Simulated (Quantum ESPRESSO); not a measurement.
Worked example: self-consistent single point of Zr (P-3m1, 2 atoms in the cell) in Quantum ESPRESSO.

Method: PBE, SSSP 1.1.2 efficiency (PBE) pseudopotentials (plane waves; Quantum ESPRESSO 7.5).

```
CELL_PARAMETERS angstrom
      3.24615     0.00000     0.00000
     -1.62308     2.81125     0.00000
      0.00000     0.00000     5.17575
ATOMIC_POSITIONS crystal
  Zr 0.33333 0.66667 0.25966
  Zr 0.66667 0.33333 0.75000
```

Reference input (self-consistent single point, DFT, PBE, plane waves, SSSP 1.1.2 efficiency (PBE) pseudopotentials): ecutwfc = 40 Ry; ecutrho = 320 Ry; occupations = smearing; smearing = gauss; degauss = 0.0073499 Ry; potentials = {Zr: Zr_pbe_v1.uspp.F.UPF}; K_POINTS = automatic 7 7 4 0 0 0; conv_thr = 1e-10 Ry. This run's input differs from it in these lines:

```diff
@@ -17,4 +17,4 @@
    occupations = 'smearing',
-   smearing = 'gauss',
-   degauss = 0.0073499,
+   smearing = 'cold',
+   degauss = 0.000734986,
 /
@@ -29,3 +29,3 @@
 K_POINTS {automatic}
-7 7 4  0 0 0
+12 12 7  0 0 0
```

The program printed (abridged):

```
     Self-consistent Calculation

     iteration #  1     ecut=    40.00 Ry     beta= 0.70

     Threshold (ethr) on eigenvalues was too large:
     Diagonalizing with lowered threshold

     negative rho (up, down):  1.249E-01 0.000E+00

     total energy              =    -198.29717462 Ry
     estimated scf accuracy    <       0.03929024 Ry

     iteration #  2     ecut=    40.00 Ry     beta= 0.70

     negative rho (up, down):  1.261E-01 0.000E+00

     total energy              =    -198.30257818 Ry
     estimated scf accuracy    <       0.00655746 Ry

     iteration #  3     ecut=    40.00 Ry     beta= 0.70

     negative rho (up, down):  1.264E-01 0.000E+00

     total energy              =    -198.30393890 Ry
     estimated scf accuracy    <       0.00659974 Ry

   [... 5 blocks of this kind left out ...]

     iteration #  9     ecut=    40.00 Ry     beta= 0.70

     negative rho (up, down):  1.264E-01 0.000E+00

     total energy              =    -198.30513810 Ry
     estimated scf accuracy    <          7.8E-10 Ry

     iteration # 10     ecut=    40.00 Ry     beta= 0.70

     negative rho (up, down):  1.264E-01 0.000E+00
     End of self-consistent calculation

     Number of k-points >= 100: set verbosity='high' to print the bands.

     the Fermi energy is    13.9609 ev

!    total energy              =    -198.30513810 Ry
     estimated scf accuracy    <          7.3E-12 Ry
     smearing contrib. (-TS)   =      -0.00000681 Ry
     internal energy E=F+TS    =    -198.30513128 Ry

     convergence has been achieved in  10 iterations

     negative rho (up, down):  1.264E-01 0.000E+00

     Forces acting on atoms (cartesian axes, Ry/au):

     atom    1 type  1   force =     0.00000000    0.00000000   -0.00624153
     atom    2 type  1   force =     0.00000000    0.00000000    0.00624153

     Total force =     0.008827     Total SCF correction =     0.000007

     negative rho (up, down):  1.264E-01 0.000E+00
          total   stress  (Ry/bohr**3)                   (kbar)     P=       -8.21
  -0.00006369   0.00000000   0.00000000           -9.37        0.00        0.00
   0.00000000  -0.00006369   0.00000000            0.00       -9.37        0.00
   0.00000000   0.00000000  -0.00004003            0.00        0.00       -5.89

   JOB DONE.
```

The run converged in 10 iterations. Against the reference run the free energy rises by 2.2 meV/atom, the pressure moves little (-0.74 to -0.82 GPa) and the largest force goes from 0.172 to 0.160 eV/Å.

The starting cell has typed, rounded lattice constants, without a prior relaxation at this level. Its lattice was rescaled by up to half a per cent. One atom was moved a little off its site on purpose.

Cost on one core of a shared machine: roughly 40 s.
